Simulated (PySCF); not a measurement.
Te(Cl)(SeH) (ClHSeTe), SMILES [SeH][Te]Cl. Heavy atoms are numbered as in [Te:1]([Cl:2])[SeH:3]. Hydrogens are named by the atom that carries them.

Geometry: PBE0-D3(BJ)/def2-SVP. The def2 effective core potentials stand for the cores of Te; spin–orbit coupling is left out. The values are those of a single conformer.

The numbers are results of PySCF with r2SCAN/def2-TZVPD, not measurements.

Mulliken values depend strongly on the basis, most of all with diffuse functions as here. ESP charges are fitted to the potential on shells at 1.4 to 2.0 van der Waals radii. Atomic charges (e), one atom of each kind:

```csv
atom,ESP fit,Mulliken
Te1,0.14,0.30
Cl2,-0.17,-0.28
Se3 (SeH),-0.08,-0.21
H on Se3,0.11,0.20
```
